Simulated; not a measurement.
Convergence study of the SCF threshold for HfC (I4mm, 2 atoms in the cell)

```yaml
crystal:
  lattice:
    - [0.00000, 2.33160, 2.33160]
    - [2.33160, 0.00000, 2.33160]
    - [2.33160, 2.33160, 0.00000]
  atoms:
    - { symbol: Hf, position: [0.01072, 0.01072, 0.98928] }
    - { symbol: C, position: [0.50000, 0.50000, 0.50000] }
```

Method of the run: LDA (PW92), PAW files made with PBE (plane waves).

Base settings: basis.ecutwfc = 420 eV; kpoints.mp_grid.grid = 12 12 12; hamiltonian.xc = lda; hamiltonian.pseudopotentials = {kind: paw} (the program's default PAW files); scf.occupations.method = fermi_dirac; scf.occupations.width = 0.1 eV.

The mesh stays at the base's, so the ladder's end is converged at best in this setting alone.

The count of work is k-points × plane waves × bands × iterations; it is no time. 

The starting cell has typed, rounded lattice constants, without a prior relaxation at this level. Its lattice was rescaled by up to half a per cent. One atom was moved a little off its site on purpose. In the base run, with a pressure of about -13 GPa the cell is away from its equilibrium volume at this level. The program's pressure includes its estimate of the finite-basis (Pulay) stress.

| scf.convergence.dr2_threshold | free energy less the last step's (meV/atom) | pressure (GPa) | largest difference of a force vector from the last step's (eV/Å) | count of work / last |
|---|---|---|---|---|
| 0.1 eV | 8.57 | -13.46 | 0.025 | 0.27 |
| 0.01 eV | 0.74 | -13.19 | 0.012 | 0.36 |
| 0.001 eV | 0.02 | -13.39 | 0.001 | 0.45 |
| 0.0001 eV | 0.00 | -13.45 | 0.001 | 0.55 |
| 1e-05 eV | 0.00 | -13.43 | 0.000 | 0.64 |
| 1e-06 eV | 0.00 | -13.43 | 0.000 | 0.73 |
| 1e-07 eV | 0.00 | -13.43 | 0.000 | 0.73 |
| 1e-08 eV | 0.00 | -13.43 | 0.000 | 0.82 |
| 1e-10 eV | 0.00 | -13.43 | 0.000 | 0.91 |
| 1e-12 eV | 0.00 | -13.43 | 0.000 | 1.0 |

Coarsest scf.convergence.dr2_threshold that holds the free energy within 2 meV/atom of the last step, with all finer ones: 0.01 eV, at 0.36 of the last step's count of work; the step before is off by 8.6 meV/atom.

Coarsest scf.convergence.dr2_threshold that holds the forces within 0.005 eV/Å of the last step, with all finer ones: 0.001 eV; the step before is off by 0.012 eV/Å.

Coarsest scf.convergence.dr2_threshold that holds the pressure within 0.2 GPa of the last step, with all finer ones: 0.001 eV; the step before is off by 0.24 GPa.

Keys are those of the program.
